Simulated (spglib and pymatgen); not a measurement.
Film: Sm(Re2Si)2, P4₂/mnm (No. 136), a = b = 7.4130 Å, c = 4.1342 Å, α = β = γ = 90.00°.

Substrate: GaAs, F-43m (No. 216), a = b = c = 5.7502 Å, α = β = γ = 90.00°; face (110).

**Question.** Find a small coincidence cell for low-index faces of Sm(Re2Si)2 on GaAs (110), and its misfit.

**Answer.** One answer among several that fit: lattice matching after Zur and McGill, cells up to 250 Å², about 3 % in length and 1 % in angle, strain as put on the film; geometry alone, chemistry at the interface ignored.

```json
[
 {"film face": "(001)", "film meshes": "none", "substrate meshes": "–", "area (Å²)": "–", "side 1 (Å)": "–", "side 2 (Å)": "–", "angle (°)": "–", "strain 1 (%)": "–", "strain 2 (%)": "–"},
 {"film face": "(100)", "film meshes": "7", "substrate meshes": "9", "area (Å²)": "210.4", "side 1 (Å)": "4.07", "side 2 (Å)": "51.75", "angle (°)": "90.0", "strain 1 (%)": "-1.6", "strain 2 (%)": "-0.3"},
 {"film face": "(110)", "film meshes": "5", "substrate meshes": "9", "area (Å²)": "210.4", "side 1 (Å)": "4.07", "side 2 (Å)": "51.75", "angle (°)": "90.0", "strain 1 (%)": "-1.6", "strain 2 (%)": "-1.3"},
 {"film face": "(101)", "film meshes": "none", "substrate meshes": "–", "area (Å²)": "–", "side 1 (Å)": "–", "side 2 (Å)": "–", "angle (°)": "–", "strain 1 (%)": "–", "strain 2 (%)": "–"}
]
```

GaAs: Structure: Materials Project mp-2534, relaxed with DFT.

Structure: Materials Project mp-1104658, relaxed with DFT. By spglib and pymatgen, symprec 0.01 Å.
